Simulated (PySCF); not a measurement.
Mg(Me)(SH) (CH4MgS), SMILES [CH3][Mg][SH]. Atoms are numbered in the order given.

```xyz
7

Mg     0.3928    -0.3131    -0.0843
C      2.0134    -1.5763    -0.3635
H      1.7156    -2.6280    -0.3185
H      2.7810    -1.4218     0.4007
H      2.4860    -1.4117    -1.3366
S     -1.4170     1.0831     0.1862
H     -1.1051     1.3462     1.4678
```

Geometry optimised at PBE0-D3(BJ)/def2-TZVP. Other conformers were not sampled.

All values below come from PySCF 2.14.0 with TDA-ωB97X/def2-SVPD.

Vertical excitations. Gas-phase values at a fixed geometry.

Computed UV-visible absorptions:
```
state  energy (eV)  λ (nm)      f                                                             main pairs
-----  -----------  ------  -----  ---------------------------------------------------------------------
S1            5.26     236  0.071                                                         HOMO→LUMO 89 %
S2            5.79     214  0.000                                     HOMO→LUMO+1 71 %, HOMO→LUMO+4 21 %
S3            5.93     209  0.262                                                       HOMO−1→LUMO 75 %
S4            6.06     205  0.071                                 HOMO−1→LUMO+1 76 %, HOMO−1→LUMO+4 14 %
S5            6.34     196  0.031                                 HOMO−1→LUMO+2 78 %, HOMO−1→LUMO+5 19 %
S6            6.52     190  0.182  HOMO→LUMO+2 49 %, HOMO−2→LUMO 22 %, HOMO→LUMO+5 11 %, HOMO−1→LUMO 8 %
S7            6.70     185  0.000  HOMO→LUMO+7 47 %, HOMO→LUMO+3 20 %, HOMO→LUMO+6 10 %, HOMO→LUMO+1 9 %
S8            6.84     181  0.072                 HOMO−2→LUMO 43 %, HOMO−1→LUMO+3 15 %, HOMO→LUMO+2 14 %
S9            7.46     166  0.151                                 HOMO−2→LUMO+1 70 %, HOMO−2→LUMO+4 12 %
S10           7.69     161  0.023               HOMO−2→LUMO+2 54 %, HOMO→LUMO+3 16 %, HOMO−2→LUMO+5 11 %
T1            5.03     246      0                                                       HOMO−1→LUMO 87 %
T2            5.07     245      0                                                         HOMO→LUMO 81 %
T3            5.72     217      0                                     HOMO→LUMO+1 55 %, HOMO→LUMO+4 22 %
T4            5.88     211      0                                 HOMO−1→LUMO+1 77 %, HOMO−1→LUMO+4 19 %
```
Triplets are in the Tamm–Dancoff approximation.
